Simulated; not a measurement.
Species: C₂H₆N₂O, SMILES `NC/N=C\O` (charge 0, multiplicity 1).

Task: Give a relaxed geometry from r2SCAN-D4/def2-TZVP.

Result: One answer among several that fit: the end point of this relaxation, one of several conformers (outside a Z-matrix the atoms follow the SMILES, hydrogens last).
Z-matrix (Å, degrees):
```
C
H 1 1.0958
H 1 1.0980 2 107.25
N 1 1.4414 2 107.83 3 117.21
C 4 1.2723 1 119.73 2 159.06
O 5 1.3405 4 128.73 1 -3.24
H 6 1.0029 5 104.77 4 -10.06
H 5 1.0896 4 119.18 1 176.71
N 1 1.4858 2 111.44 3 -116.43
H 9 1.0147 1 110.38 2 68.96
H 9 1.0159 10 107.23 1 119.57
```
